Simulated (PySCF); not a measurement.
Gas-phase reaction: GeH₃ + 2 C₃H₄ (allene) → GeH₂ + 3 C₂H₃ (vinyl)

Energies from PySCF (xtb for GFN2), thermal terms from the rigid-rotor harmonic-oscillator model, ideal gas at 1 bar. † marks an energy on the PBE0/def2-TZVP geometry and frequencies; other levels use their own. Open shells (unrestricted): GeH₃ (multiplicity 2), C₂H₃ (vinyl) (multiplicity 2); the rest are closed-shell singlets. GFN2 has no spin-polarisation term. B3LYP is the form with VWN-RPA correlation. Ge: all electrons, no relativistic terms. GeH₃, GeH₂: computed as isolated molecules; such fragments, hydroxides, amides, oligomers or adducts are transient or little studied in the gas.

| level | ΔH°(298 K), kJ |
|---|---|
| B3LYP/def2-TZVP† | 524 |
| BLYP/def2-TZVP† | 518 |
| GFN2-xTB | 589 |
| PBE/def2-SVP | … |
| PBE0/def2-SVP† | … |
| r2SCAN/def2-TZVP† | … |
| LDA/def2-TZVP† | 649 |

Task: Fill in the missing entries.

Result: 
- PBE/def2-SVP, ΔH°(298 K), kJ: 565
- PBE0/def2-SVP†, ΔH°(298 K), kJ: 553
- r2SCAN/def2-TZVP†, ΔH°(298 K), kJ: 533
